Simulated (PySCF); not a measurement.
Zn(Me)(SiH3), SMILES [CH3][Zn][SiH3], singlet (PBE0/def2-SVP optimised geometry):

```
9

Zn     0.301    -0.347     0.000
C      2.254    -0.345     0.000
H      2.654     0.661     0.210
H      2.657    -0.665    -0.975
H      2.657    -1.028     0.766
Si    -2.084    -0.347     0.000
H     -2.657    -1.041    -1.202
H     -2.656     1.041     0.000
H     -2.657    -1.041     1.202
```

Method: PBE0/def2-TZVP run with PySCF.

Problem. What are the frontier orbital energies and the dipole moment?

Solution. HOMO-2 -9.40 eV, HOMO-1 -9.01 eV, HOMO -7.02 eV, LUMO -0.79 eV, LUMO+1 -0.79 eV; dipole moment 0.98 D.

On the same geometry PBE/def2-TZVP (PySCF) gives HOMO-2 -8.10 eV, HOMO-1 -7.86 eV, HOMO -6.00 eV, LUMO -1.52 eV, LUMO+1 -1.52 eV; dipole moment 1.01 D.

Meta-Löwdin charges at PBE0/def2-TZVP: Zn1 0.98, C2 -0.88, H3 0.12, H4 0.12, H5 0.12, Si6 -0.24, H7 -0.07, H8 -0.07, H9 -0.07.
